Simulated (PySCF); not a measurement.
PySCF input file for CH7FN2Si2, SMILES N[Si@H]1NC[Si@H]1F, TDDFT-PBE/def2-SVPD. Coordinates come from a B3LYP-D3(BJ)/def2-SVP optimisation. The structure was generated by enumeration; whether it is a known compound was not checked. One conformer was computed; it need not be the lowest.

```python
import numpy as np
from pyscf import gto, scf, dft, tdscf

mol = gto.M(
    atom='''
    N     1.74422009   -1.75799086   -0.21367147
    Si    0.17536878   -1.11278637   -0.51732741
    N    -0.85628262   -0.97923308    0.88619496
    C    -1.31475975    0.40266396    1.11445641
    Si   -0.41768786    1.16047515   -0.40138855
    F     0.73715202    2.24515143    0.02889362
    H     2.20860378   -2.36577441   -0.87956058
    H     2.39473594   -1.32917628    0.43624960
    H    -0.31714904   -1.94835206   -1.65651505
    H    -1.17067448   -1.70266239    1.52798018
    H    -0.97094861    0.82685828    2.07751846
    H    -2.41528600    0.51534079    1.07503322
    H    -1.29818624    1.87434398   -1.37312762
    ''',
    basis='def2-SVPD',
    charge=0,
    spin=0,
    max_memory=1600,
    verbose=4,
)
mf = dft.RKS(mol, xc='pbe').density_fit(auxbasis='def2-universal-jkfit')
mf.grids.level = 3
mf.conv_tol = 1e-9
mf.max_cycle = 100
mf.kernel()
mf.grids = dft.Grids(mol).set(level=1).build(with_non0tab=True)  # coarser grid for the response kernel
td = tdscf.TDDFT(mf)
td.singlet = True
td.nstates = 10
td.conv_tol = 1e-4
td.positive_eig_threshold = 1e-6
td.kernel(x0=td.get_init_guess(mf, 15))
td.analyze()
tt = tdscf.TDA(mf)
tt.singlet = False
tt.nstates = 4
tt.conv_tol = 1e-4
tt.positive_eig_threshold = 1e-6
tt.kernel(x0=tt.get_init_guess(mf, 9))
tt.analyze(verbose=3)
```

Program output:

```
PySCF version 2.14.0

[INPUT] verbose = 4
[INPUT] num. atoms = 13
[INPUT] num. electrons = 64
[INPUT] charge = 0
[INPUT] spin (= nelec alpha-beta = 2S) = 0
[INPUT] symmetry False subgroup None
[INPUT] Mole.unit = angstrom
[INPUT] Symbol           X                Y                Z      unit          X                Y                Z       unit  Magmom
[INPUT]  1 N      1.744220090000  -1.757990860000  -0.213671470000 AA    3.296098271064  -3.322121254889  -0.403780558933 Bohr   0.0
[INPUT]  2 Si     0.175368780000  -1.112786370000  -0.517327410000 AA    0.331398964999  -2.102861474449  -0.977607121631 Bohr   0.0
[INPUT]  3 N     -0.856282620000  -0.979233080000   0.886194960000 AA   -1.618139637025  -1.850482333314   1.674665767370 Bohr   0.0
[INPUT]  4 C     -1.314759750000   0.402663960000   1.114456410000 AA   -2.484535847102   0.760924604633   2.106017392666 Bohr   0.0
[INPUT]  5 Si    -0.417687860000   1.160475150000  -0.401388550000 AA   -0.789315660956   2.192980207864  -0.758514429036 Bohr   0.0
[INPUT]  6 F      0.737152020000   2.245151430000   0.028893620000 AA    1.393015429970   4.242721310876   0.054601028547 Bohr   0.0
[INPUT]  7 H      2.208603780000  -2.365774410000  -0.879560580000 AA    4.173656261879  -4.470665707404  -1.662128606164 Bohr   0.0
[INPUT]  8 H      2.394735940000  -1.329176280000   0.436249600000 AA    4.525395067253  -2.511779140468   0.824392265951 Bohr   0.0
[INPUT]  9 H     -0.317149040000  -1.948352060000  -1.656515050000 AA   -0.599324826269  -3.681851787632  -3.130359765720 Bohr   0.0
[INPUT] 10 H     -1.170674480000  -1.702662390000   1.527980180000 AA   -2.212254148218  -3.217565599697   2.887464063964 Bohr   0.0
[INPUT] 11 H     -0.970948610000   0.826858280000   2.077518460000 AA   -1.834826953927   1.562535693029   3.925940908128 Bohr   0.0
[INPUT] 12 H     -2.415286000000   0.515340790000   1.075033220000 AA   -4.564229052496   0.973852953917   2.031518360609 Bohr   0.0
[INPUT] 13 H     -1.298186240000   1.874343980000  -1.373127620000 AA   -2.453216452279   3.541996785427  -2.594835135876 Bohr   0.0

nuclear repulsion = 380.154539836201
number of shells = 81
number of NR pGTOs = 277
number of NR cGTOs = 187
basis = def2-SVPD
ecp = {}


******** <class 'pyscf.df.df_jk.DFRKS'> ********
method = DFRKS
initial guess = minao
damping factor = 0
level_shift factor = 0
DIIS = <class 'pyscf.scf.diis.CDIIS'>
diis_start_cycle = 1
diis_space = 8
diis_damp = 0
SCF conv_tol = 1e-09
SCF conv_tol_grad = None
SCF max_cycles = 100
direct_scf = False
XC library pyscf.dft.libxc version 7.1.2
    S. Lehtola, C. Steigemann, M. J. T. Oliveira, and M. A. L. Marques,  SoftwareX 7, 1–5 (2018)
XC functionals = pbe
    J. P. Perdew, K. Burke, and M. Ernzerhof,  Phys. Rev. Lett. 77, 3865 (1996)
    J. P. Perdew, K. Burke, and M. Ernzerhof,  Phys. Rev. Lett. 78, 1396 (1997)
    J. P. Perdew, K. Burke, and M. Ernzerhof,  Phys. Rev. Lett. 77, 3865 (1996)
    J. P. Perdew, K. Burke, and M. Ernzerhof,  Phys. Rev. Lett. 78, 1396 (1997)
radial grids:
    Treutler-Ahlrichs [JCP 102, 346 (1995); DOI:10.1063/1.469408] (M4) radial grids

becke partition: Becke, JCP 88, 2547 (1988); DOI:10.1063/1.454033
pruning grids: <function nwchem_prune>
grids dens level: 3
symmetrized grids: False
atomic radii adjust function: <function treutler_atomic_radii_adjust>
small_rho_cutoff = 0
Set gradient conv threshold to 3.16228e-05
Initial guess from minao.
tot grids = 163200
init E= -830.136526069329
  HOMO = -0.272807264675171  LUMO = -0.0858058984236583  gap/eV = 5.08857
cycle= 1 E= -829.677312093109  delta_E= 0.459  |g|= 0.792  |ddm|= 4.92
  HOMO = -0.107376025323913  LUMO = -0.0144053871142882  gap/eV = 2.52986
cycle= 2 E= -829.149663487668  delta_E= 0.528  |g|= 1.75  |ddm|= 2.94
  HOMO = -0.202031955546777  LUMO = -0.0380575681721691  gap/eV = 4.46197
cycle= 3 E= -829.805795805156  delta_E= -0.656  |g|= 0.148  |ddm|= 2.23
  HOMO = -0.203712765366041  LUMO = -0.0453293108536732  gap/eV = 4.30983
cycle= 4 E= -829.810899944428  delta_E= -0.0051  |g|= 0.0763  |ddm|= 0.313
  HOMO = -0.204401316938418  LUMO = -0.0448471807396098  gap/eV = 4.34169
cycle= 5 E= -829.81207023316  delta_E= -0.00117  |g|= 0.0244  |ddm|= 0.109
  HOMO = -0.2035762561622  LUMO = -0.0437789224207923  gap/eV = 4.34831
cycle= 6 E= -829.812228500779  delta_E= -0.000158  |g|= 0.00832  |ddm|= 0.0469
  HOMO = -0.20406035454285  LUMO = -0.043934678129733  gap/eV = 4.35724
cycle= 7 E= -829.81224452953  delta_E= -1.6e-05  |g|= 0.0026  |ddm|= 0.0143
  HOMO = -0.203945317580605  LUMO = -0.0439723420025193  gap/eV = 4.35309
cycle= 8 E= -829.812246229217  delta_E= -1.7e-06  |g|= 0.000654  |ddm|= 0.00413
  HOMO = -0.203993861553389  LUMO = -0.0439724813392766  gap/eV = 4.35440
cycle= 9 E= -829.812246303811  delta_E= -7.46e-08  |g|= 0.00032  |ddm|= 0.00103
  HOMO = -0.203980920976462  LUMO = -0.0439707408125143  gap/eV = 4.35410
cycle= 10 E= -829.812246323882  delta_E= -2.01e-08  |g|= 5.38e-05  |ddm|= 0.00044
  HOMO = -0.203990032383391  LUMO = -0.0439749542361718  gap/eV = 4.35423
cycle= 11 E= -829.812246324567  delta_E= -6.86e-10  |g|= 2.58e-05  |ddm|= 0.000157
  HOMO = -0.203983013028369  LUMO = -0.0439718539078604  gap/eV = 4.35413
Extra cycle  E= -829.812246324233  delta_E= 3.34e-10  |g|= 4.45e-05  |ddm|= 0.000122
converged SCF energy = -829.812246324233
tot grids = 50848
Overwritten attributes  positive_eig_threshold  of <class 'pyscf.tdscf.rks.CasidaTDDFT'>


******** <class 'pyscf.tdscf.rks.CasidaTDDFT'> for <class 'pyscf.df.df_jk.DFRKS'> ********
nstates = 10 singlet
deg_eia_thresh = 1.000e-03
wfnsym = None
conv_tol = 0.0001
eigh lindep = 1e-12
eigh level_shift = 0
eigh max_cycle = 100


Excitation energies (eV)
[4.59110715 4.91033557 5.32122297 5.49536233 5.69147729 5.76344118
 5.87862637 5.99258973 6.19112493 6.22586656]

** Singlet excitation energies and oscillator strengths **
Excited State   1:      4.59111 eV    270.05 nm  f=0.0072
      32 -> 33        0.69967
Excited State   2:      4.91034 eV    252.50 nm  f=0.0127
      31 -> 33        0.69289
Excited State   3:      5.32122 eV    233.00 nm  f=0.0117
      32 -> 34        0.69179
Excited State   4:      5.49536 eV    225.62 nm  f=0.0222
      31 -> 35        0.20271
      32 -> 35       -0.66313
Excited State   5:      5.69148 eV    217.84 nm  f=0.0303
      31 -> 34        0.66994
      32 -> 36       -0.12935
Excited State   6:      5.76344 eV    215.12 nm  f=0.0154
      30 -> 33       -0.25059
      31 -> 34        0.11994
      32 -> 36        0.64590
Excited State   7:      5.87863 eV    210.91 nm  f=0.0147
      30 -> 33        0.63203
      31 -> 35        0.14269
      32 -> 36        0.23552
Excited State   8:      5.99259 eV    206.90 nm  f=0.0274
      31 -> 35        0.55131
      31 -> 36        0.36984
      32 -> 35        0.14912
Excited State   9:      6.19112 eV    200.26 nm  f=0.0137
      32 -> 37       -0.69081
Excited State  10:      6.22587 eV    199.14 nm  f=0.0820
      29 -> 33       -0.30546
      30 -> 33        0.10147
      31 -> 35       -0.26929
      31 -> 36        0.50493
      31 -> 37       -0.13088
      32 -> 38        0.11477

** Transition electric dipole moments (AU) **
state          X           Y           Z        Dip. S.      Osc.
  1        -0.0214     -0.0831      0.2386      0.0643      0.0072
  2         0.3022     -0.1143      0.0308      0.1054      0.0127
  3        -0.2460     -0.0639      0.1576      0.0894      0.0117
  4         0.2922     -0.2819      0.0168      0.1651      0.0222
  5        -0.0914     -0.1939      0.4139      0.2172      0.0303
  6        -0.2067      0.0773      0.2457      0.1091      0.0154
  7        -0.2639     -0.1062      0.1465      0.1024      0.0147
  8        -0.2149      0.3734      0.0328      0.1867      0.0274
  9         0.2945      0.0137      0.0603      0.0905      0.0137
 10         0.4202     -0.6006     -0.0093      0.5374      0.0820

** Transition velocity dipole moments (imaginary part, AU) **
state          X           Y           Z        Dip. S.      Osc.
  1        -0.0016     -0.0112      0.0395      0.0017      0.0067
  2         0.0576     -0.0204      0.0068      0.0038      0.0140
  3        -0.0520     -0.0118      0.0339      0.0040      0.0136
  4         0.0644     -0.0575      0.0024      0.0075      0.0246
  5        -0.0204     -0.0406      0.0930      0.0107      0.0342
  6        -0.0455      0.0123      0.0510      0.0048      0.0152
  7        -0.0621     -0.0218      0.0342      0.0055      0.0170
  8        -0.0475      0.0884      0.0101      0.0102      0.0308
  9         0.0680      0.0030      0.0126      0.0048      0.0140
 10         0.0982     -0.1440      0.0006      0.0304      0.0885

** Transition magnetic dipole moments (imaginary part, AU) **
state          X           Y           Z
  1         0.0823      0.2541      0.1863
  2        -0.2576      0.3895     -0.0241
  3        -0.6285      0.0643      0.3066
  4         0.3778     -0.1051     -0.2069
  5         0.0389     -0.1412     -0.0902
  6         0.3029      0.0171      0.4288
  7         0.3117     -0.4501      0.4550
  8        -0.4702     -0.1196      0.2738
  9         0.1097      0.0268     -0.0122
 10         0.6925      0.2309      0.0908
Overwritten attributes  positive_eig_threshold  of <class 'pyscf.tdscf.rks.TDA'>


******** <class 'pyscf.tdscf.rks.TDA'> for <class 'pyscf.df.df_jk.DFRKS'> ********
nstates = 4 triplet
deg_eia_thresh = 1.000e-03
wfnsym = None
conv_tol = 0.0001
eigh lindep = 1e-12
eigh level_shift = 0
eigh max_cycle = 100


Excitation energies (eV)
[4.11868208 4.44570765 5.04368447 5.22129166]

** Triplet excitation energies and oscillator strengths **
Excited State   1:      4.11868 eV    301.03 nm  f=0.0000
Excited State   2:      4.44571 eV    278.89 nm  f=0.0000
Excited State   3:      5.04368 eV    245.82 nm  f=0.0000
Excited State   4:      5.22129 eV    237.46 nm  f=0.0000
```

The calculation finished and met its thresholds.
